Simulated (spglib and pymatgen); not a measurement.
The cell below is in an arbitrary setting: basis, origin, orientation and order of atoms are not standard.

```cif
data_Li2O12Si4V2
_chemical_formula_sum 'Li2 O12 Si4 V2'
_space_group_name_H-M_alt 'P 1'
_space_group_IT_number 1
_cell_length_a 5.31849
_cell_length_b 9.34755
_cell_length_c 8.59261
_cell_angle_alpha 62.637
_cell_angle_beta 90.000
_cell_angle_gamma 41.881
loop_
_space_group_symop_operation_xyz
  'x, y, z'
loop_
_atom_site_label
_atom_site_type_symbol
_atom_site_fract_x
_atom_site_fract_y
_atom_site_fract_z
_atom_site_occupancy
Li1 Li 0.48235 0.39269 0.88468 1
Li2 Li 0.98235 0.39269 0.36746 1
O1 O 0.66110 0.13319 0.51484 1
O2 O 0.50618 0.68183 0.98536 1
O3 O 0.80360 0.65219 0.73730 1
O4 O 0.12388 0.15901 0.65663 1
O5 O 0.95852 0.10355 0.26678 1
O6 O 0.84082 0.62637 0.42295 1
O7 O 0.30360 0.65219 0.25534 1
O8 O 0.16110 0.13319 0.99680 1
O9 O 0.62388 0.15901 0.82919 1
O10 O 0.00618 0.68183 0.97764 1
O11 O 0.45852 0.10355 0.27450 1
O12 O 0.34082 0.62637 0.59551 1
Si1 Si 0.36565 0.98687 0.23875 1
Si2 Si 0.59905 0.79851 0.83293 1
Si3 Si 0.09905 0.79851 0.01339 1
Si4 Si 0.86565 0.98687 0.41921 1
V1 V 0.98235 0.39269 0.72146 1
V2 V 0.48235 0.39269 0.53068 1
```

### Question
Reduce this cell to its standard setting and name the space group.

### Answer
Monoclinic, point group 2/m, Pearson symbol mS40; the primitive cell holds 20 atoms. Sites, in one of the equivalent choices of origin:

Space group C2/c (No. 15); a = 9.6282 Å, b = 8.5926 Å, c = 5.3185 Å, α = 90.00°, β = 109.93°, γ = 90.00°

```tsv
atom	site	symmetry	x	y	z
Li	4e	2	0.0000	0.7414	0.2500
V	4e	2	0.0000	0.0954	0.2500
Si	8f	1	0.2029	0.4098	0.2275
O	8f	1	0.1168	0.0863	0.6579
O	8f	1	0.3554	0.0039	0.0630
O	8f	1	0.1298	0.2410	0.1693
```

Coordinates from mp-19043 of the Materials Project (computed, not measured). Analysis: spglib and pymatgen, 0.01 Å.
